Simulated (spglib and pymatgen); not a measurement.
## Zr$_{6}$Ga$_{16}$Os$_{7}$: one structure

Data:

```cif
data_Ga16Os7Zr6
_chemical_formula_sum 'Zr6 Ga16 Os7'
_space_group_name_H-M_alt 'P 1'
_space_group_IT_number 1
_cell_length_a 8.81067
_cell_length_b 8.81067
_cell_length_c 8.81067
_cell_angle_alpha 60.000
_cell_angle_beta 60.000
_cell_angle_gamma 60.000
loop_
_space_group_symop_operation_xyz
  'x, y, z'
loop_
_atom_site_label
_atom_site_type_symbol
_atom_site_fract_x
_atom_site_fract_y
_atom_site_fract_z
_atom_site_occupancy
Zr1 Zr 0.71892 0.71892 0.28108 1
Zr2 Zr 0.28108 0.28108 0.71892 1
Zr3 Zr 0.28108 0.71892 0.71892 1
Zr4 Zr 0.71892 0.28108 0.28108 1
Zr5 Zr 0.71892 0.28108 0.71892 1
Zr6 Zr 0.28108 0.71892 0.28108 1
Ga1 Ga 0.87623 0.87623 0.37131 1
Ga2 Ga 0.12377 0.12377 0.62869 1
Ga3 Ga 0.12377 0.62869 0.12377 1
Ga4 Ga 0.87623 0.37131 0.87623 1
Ga5 Ga 0.87623 0.87623 0.87623 1
Ga6 Ga 0.12377 0.12377 0.12377 1
Ga7 Ga 0.62869 0.12377 0.12377 1
Ga8 Ga 0.37131 0.87623 0.87623 1
Ga9 Ga 0.65441 0.65441 0.03677 1
Ga10 Ga 0.34559 0.34559 0.96323 1
Ga11 Ga 0.34559 0.96323 0.34559 1
Ga12 Ga 0.65441 0.03677 0.65441 1
Ga13 Ga 0.65441 0.65441 0.65441 1
Ga14 Ga 0.34559 0.34559 0.34559 1
Ga15 Ga 0.96323 0.34559 0.34559 1
Ga16 Ga 0.03677 0.65441 0.65441 1
Os1 Os 0.00000 0.00000 0.00000 1
Os2 Os 0.00000 0.00000 0.50000 1
Os3 Os 0.50000 0.50000 0.00000 1
Os4 Os 0.50000 0.00000 0.00000 1
Os5 Os 0.00000 0.50000 0.50000 1
Os6 Os 0.00000 0.50000 0.00000 1
Os7 Os 0.50000 0.00000 0.50000 1
```

**Question.** Reduce this cell to its standard setting and name the space group.

**Answer.** Cubic, point group m-3m, Pearson symbol cF116; the primitive cell holds 29 atoms. Sites, in one of the equivalent choices of origin:

Space group Fm-3m (No. 225); a = b = c = 12.460 Å, α = β = γ = 90.00°

```
atom  site  symmetry       x       y       z
----  ----  --------  ------  ------  ------
Zr     24e      4m.m  0.0000  0.0000  0.2811
Ga     32f       .3m  0.1238  0.1238  0.1238
Ga     32f       .3m  0.3456  0.3456  0.3456
Os      4a      m-3m  0.0000  0.0000  0.0000
Os     24d      m.mm  0.0000  0.2500  0.2500
```

Structure: Materials Project mp-1194111, relaxed with DFT. Analysis: spglib and pymatgen, 0.01 Å.
